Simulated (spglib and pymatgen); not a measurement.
**Er3(SiNi3)2 in Im-3m**

Space group Im-3m (No. 229); a = 8.725 Å, b = 8.725 Å, c = 8.725 Å, α = 90.00°, β = 90.00°, γ = 90.00°

```json
[
 {"atom": "Er", "site": "12e", "symmetry": "4m.m", "x": "0.0000", "y": "0.0000", "z": "0.2839"},
 {"atom": "Si", "site": "8c", "symmetry": ".-3m", "x": "0.2500", "y": "0.2500", "z": "0.2500"},
 {"atom": "Ni", "site": "24h", "symmetry": "m.m2", "x": "0.0000", "y": "0.3312", "z": "0.3312"}
]
```

### Question
List all atoms of the conventional cell.

### Answer
44 atoms, in fractional coordinates:

| atom | x | y | z |
|---|---|---|---|
| Er | 0.0000 | 0.0000 | 0.2839 |
| Er | 0.0000 | 0.0000 | 0.7161 |
| Er | 0.0000 | 0.2839 | 0.0000 |
| Er | 0.0000 | 0.7161 | 0.0000 |
| Er | 0.2161 | 0.5000 | 0.5000 |
| Er | 0.2839 | 0.0000 | 0.0000 |
| Er | 0.5000 | 0.2161 | 0.5000 |
| Er | 0.5000 | 0.5000 | 0.2161 |
| Er | 0.5000 | 0.5000 | 0.7839 |
| Er | 0.5000 | 0.7839 | 0.5000 |
| Er | 0.7161 | 0.0000 | 0.0000 |
| Er | 0.7839 | 0.5000 | 0.5000 |
| Si | 0.2500 | 0.2500 | 0.2500 |
| Si | 0.2500 | 0.2500 | 0.7500 |
| Si | 0.2500 | 0.7500 | 0.2500 |
| Si | 0.2500 | 0.7500 | 0.7500 |
| Si | 0.7500 | 0.2500 | 0.2500 |
| Si | 0.7500 | 0.2500 | 0.7500 |
| Si | 0.7500 | 0.7500 | 0.2500 |
| Si | 0.7500 | 0.7500 | 0.7500 |
| Ni | 0.0000 | 0.3312 | 0.3312 |
| Ni | 0.0000 | 0.3312 | 0.6688 |
| Ni | 0.0000 | 0.6688 | 0.3312 |
| Ni | 0.0000 | 0.6688 | 0.6688 |
| Ni | 0.1688 | 0.1688 | 0.5000 |
| Ni | 0.1688 | 0.5000 | 0.1688 |
| Ni | 0.1688 | 0.5000 | 0.8312 |
| Ni | 0.1688 | 0.8312 | 0.5000 |
| Ni | 0.3312 | 0.0000 | 0.3312 |
| Ni | 0.3312 | 0.0000 | 0.6688 |
| Ni | 0.3312 | 0.3312 | 0.0000 |
| Ni | 0.3312 | 0.6688 | 0.0000 |
| Ni | 0.5000 | 0.1688 | 0.1688 |
| Ni | 0.5000 | 0.1688 | 0.8312 |
| Ni | 0.5000 | 0.8312 | 0.1688 |
| Ni | 0.5000 | 0.8312 | 0.8312 |
| Ni | 0.6688 | 0.0000 | 0.3312 |
| Ni | 0.6688 | 0.0000 | 0.6688 |
| Ni | 0.6688 | 0.3312 | 0.0000 |
| Ni | 0.6688 | 0.6688 | 0.0000 |
| Ni | 0.8312 | 0.1688 | 0.5000 |
| Ni | 0.8312 | 0.5000 | 0.1688 |
| Ni | 0.8312 | 0.5000 | 0.8312 |
| Ni | 0.8312 | 0.8312 | 0.5000 |

Coordinates from mp-1192164 of the Materials Project (computed, not measured). Worked out with spglib and pymatgen to 0.01 Å.
